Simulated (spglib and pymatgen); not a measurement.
```cif
data_Ba8Mn4O24Ta4
_chemical_formula_sum 'Ba8 Ta4 Mn4 O24'
_space_group_name_H-M_alt 'Fm-3m'
_space_group_IT_number 225
_space_group_name_Hall '-F 4 2 3'
_cell_length_a 8.22068
_cell_length_b 8.22068
_cell_length_c 8.22068
_cell_angle_alpha 90.000
_cell_angle_beta 90.000
_cell_angle_gamma 90.000
loop_
_atom_site_label
_atom_site_type_symbol
_atom_site_symmetry_multiplicity
_atom_site_Wyckoff_symbol
_atom_site_fract_x
_atom_site_fract_y
_atom_site_fract_z
_atom_site_occupancy
Ba1 Ba 8 c 0.25000 0.25000 0.25000 1
Ta1 Ta 4 a 0.00000 0.00000 0.00000 1
Mn1 Mn 4 b 0.50000 0.50000 0.50000 1
O1 O 24 e 0.00000 0.00000 0.24506 1
```

Question: How many optical modes are there at Γ, of which symmetry, and which show in IR and Raman spectra?

Answer: Point group m-3m, 10 atoms in the primitive cell, 30 modes. Γ = A1g + Eg + T1g + 2T2g + 5T1u + T2u. Acoustic: T1u. IR active: 4T1u. Raman active: A1g + Eg + 2T2g. Silent: T1g + T2u. (Labels as in phonopy's character tables, standard setting.)

Structure: Materials Project mp-1228319, relaxed with DFT. Worked out with spglib and pymatgen to 0.01 Å.
